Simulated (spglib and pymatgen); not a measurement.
## Yb5Sn3: a form to analyse

A powder of Yb$_{5}$Sn$_{3}$ is hexagonal.

Simulated powder pattern, Cu Kα, λ = 1.54184 Å (kinematic, ideal powder, no thermal factors, no anomalous dispersion; the 18 strongest lines at most, above 1 %, up to 2θ = 90°):

| 2θ (°) | I/Imax (%) |
|---|---|
| 10.93 | 13 |
| 26.67 | 16 |
| 28.90 | 16 |
| 29.20 | 26 |
| 32.19 | 78 |
| 32.95 | 100 |
| 33.22 | 74 |
| 42.49 | 16 |
| 47.49 | 26 |
| 50.69 | 22 |
| 51.07 | 16 |
| 52.91 | 16 |
| 54.95 | 11 |
| 59.18 | 12 |
| 62.29 | 10 |
| 65.74 | 21 |
| 65.76 | 14 |
| 89.77 | 11 |

Task: Assign Miller indices and find the cell.

Result: Centring P, a = 9.3430 Å, b = 9.3430 Å, c = 6.6843 Å, α = 90.00°, β = 90.00°, γ = 120.00°. Lines: 10.93° (1 0 -1 0), 26.67° (0002), 28.90° (1 0 -1 2), 29.20° (2 1 -3 0), 32.19° (2 1 -3 1), 32.95° (1 1 -2 2), 33.22° (3 0 -3 0), 42.49° (3 1 -4 1), 47.49° (2 2 -4 2), 50.69° (2 1 -3 3), 51.07° (3 2 -5 1), 52.91° (4 0 -4 2), 54.95° (0004), 59.18° (4 1 -5 2), 62.29° (4 2 -6 1), 65.74° (3 0 -3 4), 65.76° (5 1 -6 1), 89.77° (5 3 -8 2)+(7 0 -7 2). The structure behind the pattern has space group P6₃/mcm (No. 193); the lines alone need not fix it.

The structure is the DFT-relaxed one (GGA, GGA+U or r2SCAN) of Materials Project entry mp-979912. By spglib and pymatgen, symprec 0.01 Å.
